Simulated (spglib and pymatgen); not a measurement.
Ho$_{5}$S$_{7}$ structure problem

The cell below is in an arbitrary setting: basis, origin, orientation and order of atoms are not standard.

```yaml
crystal:
  lattice:
    - [6.36775, -1.88830, 0.00000]
    - [3.45734, -1.88830, 11.15767]
    - [-9.27816, -1.88830, 11.15767]
  atoms:
    - { symbol: Ho, position: [0.64240, 0.83602, 0.04225] }
    - { symbol: Ho, position: [0.87607, 0.79099, 0.85361] }
    - { symbol: Ho, position: [0.25163, 0.81487, 0.45417] }
    - { symbol: Ho, position: [0.06385, 0.30293, 0.15389] }
    - { symbol: Ho, position: [0.48530, 0.76984, 0.26553] }
    - { symbol: S, position: [0.41662, 0.20929, 0.89476] }
    - { symbol: S, position: [0.27884, 0.12906, 0.11277] }
    - { symbol: S, position: [0.84886, 0.47680, 0.19501] }
    - { symbol: S, position: [0.71108, 0.39657, 0.41302] }
    - { symbol: S, position: [0.56385, 0.30293, 0.65389] }
    - { symbol: S, position: [0.01271, 0.01300, 0.49496] }
    - { symbol: S, position: [0.11499, 0.59286, 0.81282] }
```

Q: Reduce this cell to its standard setting and name the space group.

A: Monoclinic, point group 2/m, Pearson symbol mS24; the primitive cell holds 12 atoms. Sites, in one of the equivalent choices of origin:

Space group C2/m (No. 12); a = 12.736 Å, b = 3.777 Å, c = 11.531 Å, α = 90.00°, β = 104.62°, γ = 90.00°

```csv
atom,site,symmetry,x,y,z
Ho,2a,2/m,0.0000,0.0000,0.0000
Ho,4i,m,0.1116,0.0000,0.4214
Ho,4i,m,0.3003,0.0000,0.1878
S,2d,2/m,0.0000,0.5000,0.5000
S,4i,m,0.1589,0.5000,0.0511
S,4i,m,0.0411,0.0000,0.7850
S,4i,m,0.2591,0.0000,0.6472
```

The structure is the DFT-relaxed one (GGA, GGA+U or r2SCAN) of Materials Project entry mp-1102510. By spglib and pymatgen, symprec 0.01 Å.
